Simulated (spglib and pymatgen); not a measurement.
Space group P6₃/mmc (No. 194); a = b = 3.966 Å, c = 16.398 Å, α = β = 90.00°, γ = 120.00°

```csv
atom,site,symmetry,x,y,z
Pr,2a,-3m.,0.0000,0.0000,0.0000
Pr,2b,-6m2,0.0000,0.0000,0.2500
Ni,4f,3m.,0.3333,0.6667,0.1244
P,4f,3m.,0.6667,0.3333,0.1253
```

All Ni atoms are moved by 0.15 Å along [110], the rest is kept.

### Question
What space group results, and how do the sites split?

### Answer
Orthorhombic, point group mm2 (order 4, from 24), Pearson symbol oS24. Geometry alone; nothing is said of energy. Sites in one of the equivalent settings:

Space group Ama2 (No. 40); a = 16.398 Å, b = 6.869 Å, c = 3.966 Å, α = β = γ = 90.00°

```
atom  site  symmetry       x       y       z
----  ----  --------  ------  ------  ------
Pr      4a       ..2  0.0000  0.0000  0.0000
Pr      4b       m..  0.2500  0.0000  0.0000
Ni      8c         1  0.1244  0.3333  0.0378
P       8c         1  0.1253  0.1667  0.5000
```

The structure is the DFT-relaxed one (GGA, GGA+U or r2SCAN) of Materials Project entry mp-1102807. Worked out with spglib and pymatgen to 0.01 Å.
